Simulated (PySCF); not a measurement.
Gas-phase reaction: 3 SnF2 + O3 ⇌ 3 SnO + 3 F2

Energies from PySCF (xtb for GFN2), thermal terms from the rigid-rotor harmonic-oscillator model, ideal gas at 1 bar. † marks an energy on the PBE0/def2-TZVP geometry and frequencies; other levels use their own. MP2 and CCSD(T) freeze the core. All species are closed-shell singlets. Sn: scalar-relativistic def2 core potential, no spin-orbit coupling. MP2 isn't extrapolated to the basis-set limit; its ΔH°(298 K) is 1450.2 kJ in def2-SVP and 1476.7 kJ in def2-TZVPP. CCSD(T) isn't extrapolated to the basis-set limit; its ΔH°(298 K) is 1403.8 kJ in def2-SVP and 1439.8 kJ in def2-TZVPP. The harmonic model lacks anharmonicity and excited electronic states, which grow with temperature; levels with a mode under 35 cm⁻¹ are left out. Strong static correlation: O3. Warning, large T1 diagnostic: O3, SnO (CCSD(T)/def2-TZVPP†).

```json
[
 {"level": "CCSD(T)/def2-TZVPP†", "ΔE electronic, kJ": "1444", "ΔH°(298 K), kJ": "1440", "ΔS°(298 K), J/K": "218", "ΔG°(2500 K), kJ": "916"},
 {"level": "GFN2-xTB", "ΔE electronic, kJ": "1369", "ΔH°(298 K), kJ": "1362", "ΔS°(298 K), J/K": "191", "ΔG°(2500 K), kJ": "899"},
 {"level": "M06-2X/def2-TZVP†", "ΔE electronic, kJ": "1601", "ΔH°(298 K), kJ": "1597", "ΔS°(298 K), J/K": "218", "ΔG°(2500 K), kJ": "1073"},
 {"level": "MP2/def2-SVP†", "ΔE electronic, kJ": "1454", "ΔH°(298 K), kJ": "1450", "ΔS°(298 K), J/K": "218", "ΔG°(2500 K), kJ": "926"},
 {"level": "PBE/def2-SVP", "ΔE electronic, kJ": "1448", "ΔH°(298 K), kJ": "1443", "ΔS°(298 K), J/K": "217", "ΔG°(2500 K), kJ": "918"},
 {"level": "PBE/def2-TZVP†", "ΔE electronic, kJ": "1479", "ΔH°(298 K), kJ": "1475", "ΔS°(298 K), J/K": "218", "ΔG°(2500 K), kJ": "951"},
 {"level": "PBE0/def2-SVP†", "ΔE electronic, kJ": "1513", "ΔH°(298 K), kJ": "1509", "ΔS°(298 K), J/K": "218", "ΔG°(2500 K), kJ": "985"},
 {"level": "r2SCAN/def2-TZVP†", "ΔE electronic, kJ": "1542", "ΔH°(298 K), kJ": "1538", "ΔS°(298 K), J/K": "218", "ΔG°(2500 K), kJ": "1014"}
]
```
ΔH° is lowest at GFN2-xTB and highest at M06-2X/def2-TZVP†. No reference value is set beside these.
